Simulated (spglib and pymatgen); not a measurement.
Space group Cc (No. 9); a = 6.4178 Å, b = 11.2029 Å, c = 6.4398 Å, α = 90.00°, β = 109.07°, γ = 90.00°

```tsv
atom	site	symmetry	x	y	z
Cu	4a	1	0.1156	0.0850	0.3600
Cu	4a	1	0.1209	0.7481	0.3602
Ge	4a	1	0.1361	0.4126	0.3792
S	4a	1	0.4974	0.2471	0.9872
S	4a	1	0.0002	0.0844	0.9848
S	4a	1	0.4957	0.0823	0.4935
```

### Question
Which reflections appear in the electron diffraction pattern down [010]?

### Answer
one of each Friedel pair, out to 0.83 1/Å (kinematic intensities, thin crystal, no double diffraction; above 0.5 % of the strongest):

```tsv
hkl	g (1/Å)	d (Å)	I (%)
002	0.329	3.043	100
200	0.330	3.033	92
2 0 -2	0.382	2.618	1.0
202	0.536	1.865	82
2 0 -4	0.632	1.583	28
4 0 -2	0.633	1.579	30
004	0.657	1.522	1.4
400	0.659	1.516	1.3
4 0 -4	0.764	1.309	38
204	0.826	1.211	17
402	0.827	1.209	14
```

The structure is the DFT-relaxed one (GGA, GGA+U or r2SCAN) of Materials Project entry mp-15252. (spglib and pymatgen; tolerance 0.01 Å.)
